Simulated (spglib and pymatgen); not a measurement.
HoAl7Au3 in R-3c

```cif
data_Al42Au18Ho6
_chemical_formula_sum 'Ho6 Al42 Au18'
_space_group_name_H-M_alt 'R-3c :H'
_space_group_IT_number 167
_space_group_name_Hall '-R 3 2"c'
_cell_length_a 8.03563
_cell_length_b 8.03563
_cell_length_c 20.91637
_cell_angle_alpha 90.000
_cell_angle_beta 90.000
_cell_angle_gamma 120.000
loop_
_atom_site_label
_atom_site_type_symbol
_atom_site_symmetry_multiplicity
_atom_site_Wyckoff_symbol
_atom_site_fract_x
_atom_site_fract_y
_atom_site_fract_z
_atom_site_occupancy
Ho1 Ho 6 b 0.00000 0.00000 0.00000 1
Al1 Al 36 f 0.01007 0.20514 0.13701 1
Al2 Al 6 a 0.00000 0.00000 0.25000 1
Au1 Au 18 e 0.32481 0.32481 0.75000 1
```

Question: Decompose the zone-centre vibrations into irreducible representations and say which are IR or Raman active.

Answer: Point group -3m, 22 atoms in the primitive cell, 66 modes. Γ = 4A1g + 6A2g + 10Eg + 5A1u + 7A2u + 12Eu. Acoustic: A2u + Eu. IR active: 6A2u + 11Eu. Raman active: 4A1g + 10Eg. Silent: 6A2g + 5A1u. (Labels as in phonopy's character tables, standard setting.)

The structure is the DFT-relaxed one (GGA, GGA+U or r2SCAN) of Materials Project entry mp-16621. (spglib and pymatgen; tolerance 0.01 Å.)
